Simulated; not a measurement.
# Sc on Ta(100): change of the work function, part 2 of 2

Wanted: Δφ(θ) for Sc/Ta(100), starting from the hollow site.

Plane-wave DFT, PBEsol, built-in PAW.

So far, work function, upper face (eV): step 2 (the clean slab) 3.81; step 3 (46 atoms, coverage 0.111 ML, cell 3x3) 3.49; step 4 (21 atoms, coverage 0.25 ML, cell 2x2) 3.13.

**5. Adsorbate added, k-mesh 5×5×1, coverage 0.5 ML**

System of this step: Sc/Ta(100). The cell holds 22 atoms: 20 Ta and 2 Sc. Cell: a = 6.620 Å, b = 6.620 Å, c = 27.019 Å, α = 90.0°, β = 90.0°, γ = 90.0°. Vacuum lies along c.

Input file input.yaml:

```yaml
crystal:
  lattice:
    - [6.62, 0.0, 0.0]
    - [0.0, 6.62, 0.0]
    - [0.0, 0.0, 27.0194577289]
  atoms:
    - { symbol: Ta, position: [0.0, 0.0, 0.3330932874] }
    - { symbol: Ta, position: [0.25, 0.25, 0.394345442] }
    - { symbol: Ta, position: [0.0, 0.0, 0.4542947669] }
    - { symbol: Ta, position: [0.25, 0.25, 0.5156094148] }
    - { symbol: Ta, position: [0.0, 0.0, 0.5671375173] }
    - { symbol: Ta, position: [0.0, 0.5, 0.3330932874] }
    - { symbol: Ta, position: [0.25, 0.75, 0.394345442] }
    - { symbol: Ta, position: [0.0, 0.5, 0.4542947669] }
    - { symbol: Ta, position: [0.25, 0.75, 0.5156094148] }
    - { symbol: Ta, position: [0.0, 0.5, 0.5671375173] }
    - { symbol: Ta, position: [0.5, 0.0, 0.3330932874] }
    - { symbol: Ta, position: [0.75, 0.25, 0.394345442] }
    - { symbol: Ta, position: [0.5, 0.0, 0.4542947669] }
    - { symbol: Ta, position: [0.75, 0.25, 0.5156094148] }
    - { symbol: Ta, position: [0.5, 0.0, 0.5671375173] }
    - { symbol: Ta, position: [0.5, 0.5, 0.3330932874] }
    - { symbol: Ta, position: [0.75, 0.75, 0.394345442] }
    - { symbol: Ta, position: [0.5, 0.5, 0.4542947669] }
    - { symbol: Ta, position: [0.75, 0.75, 0.5156094148] }
    - { symbol: Ta, position: [0.5, 0.5, 0.5671375173] }
    - { symbol: Sc, position: [0.25, 0.25, 0.6669067126] }
    - { symbol: Sc, position: [0.75, 0.75, 0.6669067126] }
kpoints:
  mp_grid: { grid: [5, 5, 1] }
hamiltonian:
  xc: pbesol
scf:
  occupations: { method: fermi_dirac, width: 0.1 }
  convergence: { dr2_threshold: 1.0e-08 }
efield:
  axis: 3
  dipole_correction: true
  ramp_position: 0.97
  ramp_width: 0.06
relax:
  f_tol: 0.02
  max_steps: 60
  constraints: [{ sites: [0, 1, 5, 6, 10, 11, 15, 16] }]
output:
  bader: true
  dos: { projected: true, e_range: [-8, 4] }
  write_potential: true
  write_density: true
  volumetric_format: npy
```

The run is started by

```console
$ dft run input.yaml --threads 4 --pin off --max-ram 12288MiB --backend cpu --events-out ev --progress --plain --runs-dir out
```

The job ended after 5.1 min (4 threads of Arm Neoverse V2, shared host; peak memory 4.5 GiB; 20 min of CPU time).

Step by step:

```tsv
step	energy less that of the first step (eV)	largest force component (eV/Å)
1	0.0000	1.9885
2	-1.1994	2.0270
3	-2.0533	1.6522
4	-2.6242	0.9488
5	-2.8872	0.3273
6	-2.9208	0.0530
7	-2.9219	0.0141
```

Forces are held to the 16 operations that the run works with; a distortion that breaks them can't arise in this run.

The atoms that moved most (Å):

```tsv
atom	dx	dy	dz	length
Sc21	0.000	0.000	-0.882	0.882
Sc22	0.000	0.000	-0.882	0.882
Ta5	0.000	0.000	0.054	0.054
Ta10	0.000	0.000	0.054	0.054
Ta15	0.000	0.000	0.054	0.054
Ta20	0.000	0.000	0.054	0.054
Ta19	0.000	0.000	0.049	0.049
Ta4	0.000	0.000	0.049	0.049
```

Final coordinates:

```cif
data_structure
_symmetry_space_group_name_H-M 'P 1'
_symmetry_Int_Tables_number 1
_cell_length_a 6.6200
_cell_length_b 6.6200
_cell_length_c 27.0195
_cell_angle_alpha 90.000
_cell_angle_beta 90.000
_cell_angle_gamma 90.000
_cell_volume 1184.11
loop_
_atom_site_label
_atom_site_type_symbol
_atom_site_fract_x
_atom_site_fract_y
_atom_site_fract_z
_atom_site_occupancy
Ta1 Ta 0.00000 0.00000 0.33309 1
Ta2 Ta 0.25000 0.25000 0.39435 1
Ta3 Ta 0.00000 0.00000 0.45377 1
Ta4 Ta 0.25000 0.25000 0.51742 1
Ta5 Ta 0.00000 0.00000 0.56914 1
Ta6 Ta 0.00000 0.50000 0.33309 1
Ta7 Ta 0.25000 0.75000 0.39435 1
Ta8 Ta 0.00000 0.50000 0.45377 1
Ta9 Ta 0.25000 0.75000 0.51405 1
Ta10 Ta 0.00000 0.50000 0.56914 1
Ta11 Ta 0.50000 0.00000 0.33309 1
Ta12 Ta 0.75000 0.25000 0.39435 1
Ta13 Ta 0.50000 0.00000 0.45377 1
Ta14 Ta 0.75000 0.25000 0.51405 1
Ta15 Ta 0.50000 0.00000 0.56914 1
Ta16 Ta 0.50000 0.50000 0.33309 1
Ta17 Ta 0.75000 0.75000 0.39435 1
Ta18 Ta 0.50000 0.50000 0.45377 1
Ta19 Ta 0.75000 0.75000 0.51742 1
Ta20 Ta 0.50000 0.50000 0.56914 1
Sc21 Sc 0.25000 0.25000 0.63426 1
Sc22 Sc 0.75000 0.75000 0.63426 1
```

The relaxation took 7 steps and lowered the energy by 2.9 eV; the largest force on the free atoms ends at 0.014 eV/Å.

The covered face has 2.65 eV, -1.16 eV against the clean one; the bare back face has moved by -0.01 eV, a measure of how thin the slab is.

**6. Adsorbate added, k-mesh 9×9×1, coverage 1 ML**

System of this step: Sc/Ta(100). The cell holds 6 atoms: 5 Ta and 1 Sc. Cell: a = 3.310 Å, b = 3.310 Å, c = 27.019 Å, α = 90.0°, β = 90.0°, γ = 90.0°. Vacuum lies along c.

input.yaml, the sections that differ from step 5:

```yaml
crystal:
  lattice:
    - [3.31, 0.0, 0.0]
    - [0.0, 3.31, 0.0]
    - [0.0, 0.0, 27.0194577289]
  atoms:
    - { symbol: Ta, position: [0.0, 0.0, 0.3330932874] }
    - { symbol: Ta, position: [0.5, 0.5, 0.394345442] }
    - { symbol: Ta, position: [0.0, 0.0, 0.4542947669] }
    - { symbol: Ta, position: [0.5, 0.5, 0.5156094148] }
    - { symbol: Ta, position: [0.0, 0.0, 0.5671375173] }
    - { symbol: Sc, position: [0.5, 0.5, 0.6669067126] }
kpoints:
  mp_grid: { grid: [9, 9, 1] }
relax:
  f_tol: 0.02
  max_steps: 60
  constraints: [{ sites: [0, 1] }]
output:
  bader: true
  write_potential: true
  write_density: true
  volumetric_format: npy
# hamiltonian, scf, efield: as in step 5
```

The job ended after 39 s (4 threads; peak memory 0.87 GiB; 2.6 min of CPU time).

Relaxation path:

```tsv
step	energy less that of the first step (eV)	largest force component (eV/Å)
1	0.0000	1.8859
2	-0.5727	1.6470
3	-0.9505	1.1530
4	-1.1051	0.7364
5	-1.1696	0.2380
6	-1.1731	0.0158
```

Forces are held to the 8 operations that the run works with; a distortion that breaks them can't arise in this run.

The atoms that moved most (Å):

```tsv
atom	dx	dy	dz	length
Sc6	0.000	0.000	-0.807	0.807
Ta5	0.000	0.000	0.119	0.119
Ta3	0.000	0.000	-0.017	0.017
Ta4	0.000	0.000	-0.010	0.010
```

The relaxed structure:

```xyz
6
Lattice="3.3100 0.0000 0.0000 0.0000 3.3100 0.0000 0.0000 0.0000 27.0195" Properties=species:S:1:pos:R:3
Ta    0.0000    0.0000    9.0000
Ta    1.6550    1.6550   10.6550
Ta    0.0000    0.0000   12.2577
Ta    1.6550    1.6550   13.9216
Ta    0.0000    0.0000   15.4424
Sc    1.6550    1.6550   17.2122
```

The relaxation took 6 steps and lowered the energy by 1.2 eV; the largest force on the free atoms ends at 0.016 eV/Å.

The covered face has 2.95 eV, -0.86 eV against the clean one; the bare back face has moved by -0.01 eV, a measure of how thin the slab is.

**7. Work function against coverage**

This step: plane-wave DFT, PBEsol, built-in PAW; work function against coverage.

The runs are now put side by side.

This step gave:

* work function of the clean face: 3.812 eV
* largest change of the work function: -1.161 eV

Table of work function of the covered face by coverage:

```tsv
coverage (adsorbates/nm²)	work function of the covered face (eV)
0.00	3.81
1.01	3.49
2.28	3.13
4.56	2.65
9.13	2.95
```

The dipole per adsorbate comes from the change of the cell's dipole. Coverage, by row:

```tsv
coverage (1/nm²)	coverage (ML)	work function (eV)	change (eV)	dipole per adsorbate, positive end outwards (debye)	mean height of the added atoms over the highest substrate atom (Å)
1.014	0.1111	3.491	-0.3207	0.852	1.647
2.282	0.25	3.127	-0.6851	0.797	1.646
4.564	0.5	2.651	-1.161	0.672	1.759
9.127	1	2.953	-0.8585	0.247	1.77
```

**8. The slab at 0.25 ML, atoms frozen**

This step: plane-wave DFT, PBEsol, built-in PAW.

System of this step: Sc/Ta(100). The cell holds 21 atoms: 20 Ta and 1 Sc. Its edges and angles: a = 6.620 Å, b = 6.620 Å, c = 27.019 Å, α = 90.0°, β = 90.0°, γ = 90.0°. Vacuum lies along c.

To see where the charge goes, the covered slab, the bare substrate and the adsorbate layer are each run at the same frozen positions and on the same grid.

Input file input.yaml:

```yaml
crystal:
  lattice:
    - [6.62, 0.0, 0.0]
    - [0.0, 6.62, 0.0]
    - [0.0, 0.0, 27.0194577289]
  atoms:
    - { symbol: Ta, position: [0.0, 0.0, 0.3330932874] }
    - { symbol: Ta, position: [0.25, 0.25, 0.394345442] }
    - { symbol: Ta, position: [0.0009888286, 0.0009888286, 0.4538242815] }
    - { symbol: Ta, position: [0.25, 0.25, 0.5168406993] }
    - { symbol: Ta, position: [-0.0040553521, -0.0040553521, 0.5683206185] }
    - { symbol: Ta, position: [0.0, 0.5, 0.3330932874] }
    - { symbol: Ta, position: [0.25, 0.75, 0.394345442] }
    - { symbol: Ta, position: [0.0009888286, 0.4990111714, 0.4538242815] }
    - { symbol: Ta, position: [0.25, 0.75, 0.5148520788] }
    - { symbol: Ta, position: [-0.0040553521, 0.5040553521, 0.5683206185] }
    - { symbol: Ta, position: [0.5, 0.0, 0.3330932874] }
    - { symbol: Ta, position: [0.75, 0.25, 0.394345442] }
    - { symbol: Ta, position: [0.4990111714, 0.0009888286, 0.4538242815] }
    - { symbol: Ta, position: [0.75, 0.25, 0.5148520788] }
    - { symbol: Ta, position: [0.5040553521, -0.0040553521, 0.5683206185] }
    - { symbol: Ta, position: [0.5, 0.5, 0.3330932874] }
    - { symbol: Ta, position: [0.75, 0.75, 0.394345442] }
    - { symbol: Ta, position: [0.4990111714, 0.4990111714, 0.4538242815] }
    - { symbol: Ta, position: [0.75, 0.75, 0.5151514339] }
    - { symbol: Ta, position: [0.5040553521, 0.5040553521, 0.5683206185] }
    - { symbol: Sc, position: [0.25, 0.25, 0.6292359591] }
kpoints:
  mp_grid: { grid: [5, 5, 1] }
hamiltonian:
  xc: pbesol
scf:
  occupations: { method: fermi_dirac, width: 0.1 }
  convergence: { dr2_threshold: 1.0e-08 }
efield:
  axis: 3
  dipole_correction: true
  ramp_position: 0.97
  ramp_width: 0.06
output:
  write_potential: true
  write_density: true
  volumetric_format: npy
```

Run time: 49 s. Hardware: 4 threads; peak memory 4.1 GiB; 3.2 min of CPU time.

Numbers from this step:

| Property | Result |
| --- | --- |
| energy at zero smearing | -198225.2836 eV |
| work function, upper face | 3.127 eV |
| work function, lower face | 4.039 eV |
| dipole along the normal | 0.2209 e·Å |
| step between the vacuum levels | -0.9123 eV |

The work function of the upper face is 3.13 eV.

**9. The substrate of the 0.25 ML cell alone**

System of this step: Sc/Ta(100), substrate alone, atoms held. The cell holds 20 atoms: 20 Ta. Its edges and angles: a = 6.620 Å, b = 6.620 Å, c = 27.019 Å, α = 90.0°, β = 90.0°, γ = 90.0°. Vacuum lies along c.

The second part, atoms unmoved.

Changes to input.yaml since step 8:

```diff
@@ -26,3 +26,2 @@
     - { symbol: Ta, position: [0.5040553521, 0.5040553521, 0.5683206185] }
-    - { symbol: Sc, position: [0.25, 0.25, 0.6292359591] }
 kpoints:
```

Wall time 46 s (4 threads); peak memory 3.8 GiB; 3 min of CPU time.

This step gave:

```
energy at zero smearing        : -196113.8746 eV
work function, upper face      : 3.831 eV
work function, lower face      : 4.027 eV
dipole along the normal        : 0.04748 e·Å
step between the vacuum levels : -0.1960 eV
```

The work function of the upper face is 3.83 eV.

**10. The adsorbate layer of the 0.25 ML cell alone**

System of this step: Sc/Ta(100), adsorbate layer alone, atoms held. The cell holds 1 atom: 1 Sc. Cell: a = 6.620 Å, b = 6.620 Å, c = 27.019 Å, α = 90.0°, β = 90.0°, γ = 90.0°. Vacuum lies along c.

The third part; a free layer of atoms may carry a moment, so spin is on.

input.yaml, the sections that differ from step 9:

```yaml
crystal:
  lattice:
    - [6.62, 0.0, 0.0]
    - [0.0, 6.62, 0.0]
    - [0.0, 0.0, 27.0194577289]
  atoms:
    - { symbol: Sc, position: [0.25, 0.25, 0.6292359591], spin: 1.0 }
magnetization:
  spin_polarized: true
# kpoints, hamiltonian, scf, efield, output: as in step 9
```

Elapsed: 45 s, on 4 threads; peak memory 1.5 GiB.

This step gave:

```yaml
energy_at_zero_smearing: -2106.8275 eV
total_moment: 1.106 μB
site_moments: 1.106 μB
work_function_upper_face: 3.627 eV
dipole_along_the_normal: 3.63e-6 e·Å
```

Site moment by atom:

```tsv
atom	site moment (μB)
Sc1	1.11
```

The free layer carries a moment of 1.1 μB a cell.

**11. Density difference at 0.25 ML**

This step: plane-wave DFT, PBEsol, built-in PAW; density difference on adsorption.

The densities of the parts are taken from that of the whole and averaged over planes; the first moment of what is left gives the step in the potential.

This step gave:

| Property | Result |
| --- | --- |
| largest charge moved | 0.006008 e/Å² |
| potential step from the moved charge | -0.7161 eV |

The electron density difference oscillates, so the rows of the table below give means over windows of 1 Å about each position, cut where the curve ends. Its maxima inside the range that stand out by 2 % of the span (Å: e/Å³): 12.2: 4.3e-4, 14.9: -9.1e-4, 16.5: 0.00955, 17.5: 0.00613. Its minima: 10.0: -1.9e-4, 14.5: -0.00386, 15.3: -0.00286, 17.0: 5.0e-4, 18.3: -0.00485.

Planar mean, whole system less its parts. Electron density difference against z; means over each step:

z (Å), electron density difference (e/Å³) and a bar from the least value:
```
        4    0.00000 ##########
        5    0.00000 ##########
        6    0.00002 ##########
        7    0.00005 ###########
        8   -0.00007 ##########
        9    0.00002 ##########
       10   -0.00013 ##########
       11    0.00012 ###########
       12    0.00024 ###########
       13   -0.00032 #########
       14   -0.00183 ###
       15   -0.00216 #
       16    0.00471 ##############################
       17    0.00470 ##############################
       18   -0.00232 #
       19   -0.00249 
       20   -0.00046 ########
       21   -0.00006 ##########
       22   -0.00001 ##########
       23    0.00000 ##########
```

Planar mean, whole system less its parts. The electrons moved below z by z:

```tsv
z (Å)	electrons moved below z (e/Å²)
4	2.7e-7
5	2.0e-6
6	1.3e-5
7	5.5e-5
8	6.7e-5
9	1.4e-5
10	-5.5e-5
11	-7.0e-5
12	9.8e-5
13	2.5e-4
14	-6.0e-4
15	-0.00306
16	-0.00289
17	0.00346
18	0.00504
19	0.00118
20	1.7e-4
21	2.0e-5
22	2.3e-6
23	3.2e-7
```

**12. Varying the input: kpoints.mp_grid.shift = [0.5, 0.5, 0.0]**

This step: plane-wave DFT, PBEsol, built-in PAW.

System of this step: Sc/Ta(100). The cell holds 6 atoms: 5 Ta and 1 Sc. Cell: a = 3.310 Å, b = 3.310 Å, c = 27.019 Å, α = 90.0°, β = 90.0°, γ = 90.0°. Vacuum lies along c.

A run with a changed input: it repeats the earlier run at 1 ML with kpoints.mp_grid.shift to [0.5, 0.5, 0.0].

input.yaml, the sections that differ from step 10:

```yaml
crystal:
  lattice:
    - [3.31, 0.0, 0.0]
    - [0.0, 3.31, 0.0]
    - [0.0, 0.0, 27.0194577289]
  atoms:
    - { symbol: Ta, position: [0.0, 0.0, 0.3330932874] }
    - { symbol: Ta, position: [0.5, 0.5, 0.394345442] }
    - { symbol: Ta, position: [0.0, 0.0, 0.4542947669] }
    - { symbol: Ta, position: [0.5, 0.5, 0.5156094148] }
    - { symbol: Ta, position: [0.0, 0.0, 0.5671375173] }
    - { symbol: Sc, position: [0.5, 0.5, 0.6669067126] }
kpoints:
  mp_grid: { grid: [9, 9, 1], shift: [0.5, 0.5, 0.0] }
relax:
  f_tol: 0.02
  max_steps: 60
  constraints: [{ sites: [0, 1] }]
output:
  bader: true
  write_potential: true
  write_density: true
  volumetric_format: npy
# hamiltonian, scf, efield: as in step 10
# magnetization: removed
```

Elapsed: 39 s, on 4 threads; peak memory 0.87 GiB.

Relaxation path:

```tsv
step	energy less that of the first step (eV)	largest force component (eV/Å)
1	0.0000	1.9099
2	-0.5850	1.6522
3	-0.9570	1.1421
4	-1.1139	0.7308
5	-1.1797	0.2155
6	-1.1826	0.0125
```

Forces are held to the 8 operations that the run works with; a distortion that breaks them can't arise in this run.

The atoms that moved most (Å):

```tsv
atom	dx	dy	dz	length
Sc6	0.000	0.000	-0.817	0.817
Ta5	0.000	0.000	0.108	0.108
Ta3	0.000	0.000	-0.023	0.023
Ta4	0.000	0.000	-0.021	0.021
```

The relaxed structure:

```cif
data_structure
_symmetry_space_group_name_H-M 'P 1'
_symmetry_Int_Tables_number 1
_cell_length_a 3.3100
_cell_length_b 3.3100
_cell_length_c 27.0195
_cell_angle_alpha 90.000
_cell_angle_beta 90.000
_cell_angle_gamma 90.000
_cell_volume 296.03
loop_
_atom_site_label
_atom_site_type_symbol
_atom_site_fract_x
_atom_site_fract_y
_atom_site_fract_z
_atom_site_occupancy
Ta1 Ta 0.00000 0.00000 0.33309 1
Ta2 Ta 0.50000 0.50000 0.39435 1
Ta3 Ta 0.00000 0.00000 0.45343 1
Ta4 Ta 0.50000 0.50000 0.51483 1
Ta5 Ta 0.00000 0.00000 0.57114 1
Sc6 Sc 0.50000 0.50000 0.63666 1
```

This step gave:

```
energy at zero smearing        : -51140.7821 eV
work function, upper face      : 2.942 eV
work function, lower face      : 4.049 eV
dipole along the normal        : 0.06704 e·Å
step between the vacuum levels : -1.107 eV
```

```tsv
quantity	this run	earlier run	difference
work function, upper face (eV)	2.942	2.953	-0.011
work function, lower face (eV)	4.049	4.028	0.021
dipole along the normal (e·Å)	0.06704	0.06507	0.0020
```

What moves beyond 0.01 in its unit (for the dipole 0.5 % and 5e-5 e·Å): dipole along the normal (+0.00197 e·Å), work function, lower face (+0.0213 eV) and work function, upper face (-0.0113 eV).

**13. A changed input**

System of this step: Ta(100). The cell holds 5 atoms: 5 Ta. Cell: a = 3.310 Å, b = 3.310 Å, c = 24.620 Å, α = 90.0°, β = 90.0°, γ = 90.0°. Vacuum lies along c.

An input spoilt on purpose, to show how the run answers: it repeats the earlier run at 0 ML with efield.amplitude to 1.5, and scf.max_iter set to 100.

Input file input.yaml:

```yaml
crystal:
  lattice:
    - [3.31, 0.0, 0.0]
    - [0.0, 3.31, 0.0]
    - [0.0, 0.0, 24.62]
  atoms:
    - { symbol: Ta, position: [0.0, 0.0, 0.3655564582] }
    - { symbol: Ta, position: [0.5, 0.5, 0.4327782291] }
    - { symbol: Ta, position: [0.0, 0.0, 0.5] }
    - { symbol: Ta, position: [0.5, 0.5, 0.5672217709] }
    - { symbol: Ta, position: [0.0, 0.0, 0.6344435418] }
kpoints:
  mp_grid: { grid: [9, 9, 1] }
hamiltonian:
  xc: pbesol
scf:
  occupations: { method: fermi_dirac, width: 0.1 }
  convergence: { dr2_threshold: 1.0e-08 }
  max_iter: 100
efield:
  axis: 3
  dipole_correction: true
  ramp_position: 0.97
  ramp_width: 0.06
  amplitude: 1.5
relax:
  f_tol: 0.02
  max_steps: 60
  constraints: [{ sites: [0, 1] }]
output:
  write_potential: true
  write_density: true
  volumetric_format: npy
```

Wall time 20 s (4 threads); peak memory 0.71 GiB; 78 s of CPU time.

```tsv
quantity	this run	earlier run	difference
dipole along the normal (e·Å)	1.009	0.01373	1.00
```

The applied field differs between the two, so the dipoles differ in any case.

In so strong a field the program warns of density in the ramp of the sawtooth; these numbers are not the system's.

**14. Summary of results**

```
work function of the clean face                                                           : 3.81 eV
work function at 0.11 ML                                                                  : 3.49 eV
work function at 0.25 ML                                                                  : 3.13 eV
work function at 0.5 ML                                                                   : 2.65 eV
work function at 1 ML                                                                     : 2.95 eV
dipole per adsorbate at 0.11 ML, positive end outwards                                    : 0.85 D
step of the potential from the moved charge at 0.25 ML, upper less lower side, atoms held : -0.716 eV
```

**Reading.** Sc lowers the work function of Ta(100) at the lowest coverage, by 0.32 eV: the adsorbate layer has its positive end outwards. The dipole per adsorbate falls from 0.85 to 0.25 D as the layer fills. Neighbouring dipoles depolarise each other, and heights and bonding change with coverage too. The work function passes a minimum near 0.5 ML among the coverages run and rises again. The slab has 5 layers, at the tabulated experimental lattice constant, one starting site was run, and quantum-size effects of a slab this thin can reach one or two tenths of an eV. The main runs have no spin polarisation; a magnetic state could lie lower and would change these results.

[Logs are printed without paths, hosts, clocks, repeated set-up lines and the standing remarks that a program may print on its own settings, such as how far it seeks lower states.]

[Hosts, paths, dates, database ids (printed as entryN), source tags and the programs' standing remarks are cut or masked in the printed files.]

[Maps of the electrostatic potential energy from the program leave out the sawtooth potential of an applied field or a dipole correction, so their vacuum need not be flat; planar profiles and work functions include it.]
